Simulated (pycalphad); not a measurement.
# Phase fractions of Cr-54.32Zn (wt.%)

Computed with pycalphad from the COST 507 light-alloy database (1999), at 1 atm. No gas phase is included, though pure Zn would boil below 1450 K. The data set is of 1999 and partly superseded. Amounts are mole fractions of atoms. Kinetics are ignored, which matters at the lower temperatures.

```csv
T (K),LIQUID,BCC_A2,CRZN13
1450,0.590,0.410,-
1410,0.571,0.429,-
1370,0.556,0.444,-
1330,0.544,0.456,-
1290,0.534,0.466,-
1250,0.525,0.475,-
1210,0.518,0.482,-
1170,0.513,0.487,-
1130,0.508,0.492,-
1090,0.504,0.496,-
1050,0.500,0.500,-
1010,0.497,0.503,-
970,0.495,0.505,-
930,0.493,0.507,-
890,0.491,0.509,-
850,0.490,0.510,-
810,0.489,0.511,-
770,0.488,0.512,-
730,-,0.477,0.523
690,-,0.477,0.523
650,-,0.477,0.523
610,-,0.477,0.523
570,-,0.477,0.523
530,-,0.477,0.523
490,-,0.477,0.523
450,-,0.477,0.523
410,-,0.477,0.523
370,-,0.477,0.523
```

Database names, with the compositions (at.%) that they take in these runs: CRZN13: Zn 93 Cr 7. BCC_A2 is bcc.
